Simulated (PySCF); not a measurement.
Gas-phase reaction: (CH3)3SiCl + SiH2Cl2 = H3SiSiCl3 + C3H8

Energies from PySCF (xtb for GFN2), thermal terms from the rigid-rotor harmonic-oscillator model, ideal gas at 1 bar. † marks an energy on the PBE0/def2-TZVP geometry and frequencies; other levels use their own. CCSD(T) freezes the core. 6-31G* has spherical d functions here. All species are closed-shell singlets. B3LYP is the form with VWN-RPA correlation. H3SiSiCl3: computed as isolated molecules; such fragments, hydroxides, amides, oligomers or adducts are transient or little studied in the gas. CCSD(T) isn't extrapolated to the basis-set limit. The harmonic model lacks anharmonicity and excited electronic states, which grow with temperature; levels with a mode under 35 cm⁻¹ are left out. Internal rotation in (CH3)3SiCl, H3SiSiCl3, C3H8 is treated as a harmonic vibration of one conformer, which makes the entropy rough.

ΔH° and ΔS° at 298 K: B3LYP/6-31G* 81 kJ, -7 J/K; CCSD(T)/def2-SVP† 76 kJ, -4 J/K; GFN2-xTB 6 kJ, -5 J/K.

Task: With the heat capacities included, give log10 K (1 bar) at 800, 1200, 1400, 2000, 2500 K from B3LYP/6-31G*, CCSD(T)/def2-SVP†, GFN2-xTB.

Result: 
```csv
T (K),B3LYP/6-31G*,CCSD(T)/def2-SVP†,GFN2-xTB
800,-5.8,-5.4,-0.7
1200,-4.1,-3.8,-0.7
1400,-3.6,-3.3,-0.7
2000,-2.7,-2.5,-0.6
2500,-2.3,-2.2,-0.6
```
